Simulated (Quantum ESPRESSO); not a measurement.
Rb2LiBiF6, space group Fm-3m (No. 225):

```yaml
crystal:
  lattice:
    - [0.00000, 4.42662, 4.42662]
    - [4.42662, 0.00000, 4.42662]
    - [4.42662, 4.42662, 0.00000]
  atoms:
    - { symbol: Rb, position: [0.25000, 0.25000, 0.25000] }
    - { symbol: Rb, position: [0.75000, 0.75000, 0.75000] }
    - { symbol: Li, position: [0.50000, 0.50000, 0.50000] }
    - { symbol: Bi, position: [0.00000, 0.00000, 0.00000] }
    - { symbol: F, position: [0.25751, 0.25751, 0.74249] }
    - { symbol: F, position: [0.74249, 0.74249, 0.25751] }
    - { symbol: F, position: [0.74249, 0.25751, 0.25751] }
    - { symbol: F, position: [0.25751, 0.74249, 0.74249] }
    - { symbol: F, position: [0.25751, 0.74249, 0.25751] }
    - { symbol: F, position: [0.74249, 0.25751, 0.74249] }
```
Geometry: a computed entry of the Materials Project; it was not checked against measured cells. It is Rb2LiBiF6 in Fm-3m; whether this form has been observed was not checked. Stability against distortions was not tested.

| site | Wyckoff letter | site symmetry |
|---|---|---|
| Rb | c | -43m |
| Li | b | m-3m |
| Bi | a | m-3m |
| F | e | 4mm |

Cores are frozen. Against all-electron runs on small test molecules, this scheme's |Vzz| missed by −6 to +4 % (−29 % in KF) on F.

Problem. Where does symmetry force the field gradient to vanish or to be axial, and what does the PAW reconstruction of the field gradient on a scalar-relativistic PBE ground state (a modified build of Quantum ESPRESSO, JTH datasets) give?

Solution. 
```tsv
site	by symmetry	Vzz (a.u.)	η_Q
Rb	vanishes (cubic site)	0	–
Li	vanishes (cubic site)	0	–
Bi	vanishes (cubic site)	0	–
F	axial, η = 0 (an axis of order 3 or more)	0.566	0.00
```
